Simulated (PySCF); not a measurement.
C3H7Ga. Atoms are numbered in the order given.

```xyz
11

Ga    -0.3044    -0.3372     0.0000
H     -1.8708    -0.1995     0.0000
C      0.5594    -2.0999     0.0000
H      0.2408    -2.6794     0.8828
H      0.2408    -2.6794    -0.8828
H      1.6583    -2.0429     0.0000
C      0.6933     1.3422     0.0000
C      0.0532     2.5262     0.0000
H      1.7934     1.3657     0.0000
H      0.5823     3.4898     0.0000
H     -1.0435     2.5876     0.0000
```

Geometry: r2SCAN-D4/def2-SVP. The structure was generated by enumeration; whether it is a known compound was not checked. One conformer was computed; it need not be the lowest.

Calculation: PBE/def2-TZVP in PySCF.

ESP charges are fitted to the potential on shells at 1.4 to 2.0 van der Waals radii. Atomic charges (e):

```json
[
 {"atom": "Ga1", "ESP fit": "0.76", "IAO": "?", "Löwdin": "0.36"},
 {"atom": "H2", "ESP fit": "-0.25", "IAO": "-0.14", "Löwdin": "-0.09"},
 {"atom": "C3", "ESP fit": "-0.81", "IAO": "-0.74", "Löwdin": "-0.52"},
 {"atom": "H4", "ESP fit": "0.18", "IAO": "0.16", "Löwdin": "0.14"},
 {"atom": "H5", "ESP fit": "0.18", "IAO": "0.16", "Löwdin": "0.14"},
 {"atom": "H6", "ESP fit": "0.17", "IAO": "0.15", "Löwdin": "0.13"},
 {"atom": "C7", "ESP fit": "-0.34", "IAO": "?", "Löwdin": "-0.33"},
 {"atom": "C8", "ESP fit": "-0.36", "IAO": "-0.25", "Löwdin": "-0.20"},
 {"atom": "H9", "ESP fit": "0.14", "IAO": "?", "Löwdin": "0.14"},
 {"atom": "H10", "ESP fit": "0.18", "IAO": "?", "Löwdin": "0.12"},
 {"atom": "H11", "ESP fit": "0.15", "IAO": "?", "Löwdin": "0.13"}
]
```

**Question.** Some entries are withheld; supply them. (The exact figures need the calculation; the answer reports its results.)

**Answer.** 
- Ga1, IAO: 0.65
- C7, IAO: -0.42
- H9, IAO: 0.15
- H10, IAO: 0.15
- H11, IAO: 0.14
